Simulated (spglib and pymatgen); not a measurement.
A powder of NdRe₂ is hexagonal.

Simulated powder pattern, Cu Kα, λ = 1.54184 Å (kinematic, ideal powder, no thermal factors, no anomalous dispersion; the 18 strongest lines at most, above 1 %, up to 2θ = 90°):

```json
[
 {"2θ (°)": "18.60", "I/Imax (%)": "13"},
 {"2θ (°)": "32.51", "I/Imax (%)": "20"},
 {"2θ (°)": "35.62", "I/Imax (%)": "59"},
 {"2θ (°)": "38.44", "I/Imax (%)": "100"},
 {"2θ (°)": "39.10", "I/Imax (%)": "97"},
 {"2θ (°)": "40.52", "I/Imax (%)": "24"},
 {"2θ (°)": "43.02", "I/Imax (%)": "30"},
 {"2θ (°)": "44.93", "I/Imax (%)": "14"},
 {"2θ (°)": "49.00", "I/Imax (%)": "10"},
 {"2θ (°)": "60.04", "I/Imax (%)": "23"},
 {"2θ (°)": "61.98", "I/Imax (%)": "25"},
 {"2θ (°)": "65.40", "I/Imax (%)": "33"},
 {"2θ (°)": "66.77", "I/Imax (%)": "12"},
 {"2θ (°)": "68.09", "I/Imax (%)": "31"},
 {"2θ (°)": "75.44", "I/Imax (%)": "14"},
 {"2θ (°)": "79.28", "I/Imax (%)": "12"},
 {"2θ (°)": "81.42", "I/Imax (%)": "12"},
 {"2θ (°)": "82.34", "I/Imax (%)": "20"}
]
```

What lattice and cell parameters give these lines?

Centring P, a = b = 5.5078 Å, c = 8.9048 Å, α = β = 90.00°, γ = 120.00°. Lines: 18.60° (1 0 -1 0), 32.51° (1 1 -2 0), 35.62° (1 0 -1 3), 38.44° (1 1 -2 2), 39.10° (2 0 -2 1), 40.52° (0004), 43.02° (2 0 -2 2), 44.93° (1 0 -1 4), 49.00° (2 0 -2 3), 60.04° (2 1 -3 3), 61.98° (3 0 -3 2), 65.40° (2 0 -2 5), 66.77° (2 1 -3 4), 68.09° (2 2 -4 0), 75.44° (2 0 -2 6), 79.28° (3 1 -4 3), 81.42° (4 0 -4 1), 82.34° (2 2 -4 4). The structure behind the pattern has space group P6₃/mmc (No. 194); the lines alone need not fix it.

The structure is the DFT-relaxed one (GGA, GGA+U or r2SCAN) of Materials Project entry mp-1102378. By spglib and pymatgen, symprec 0.01 Å.
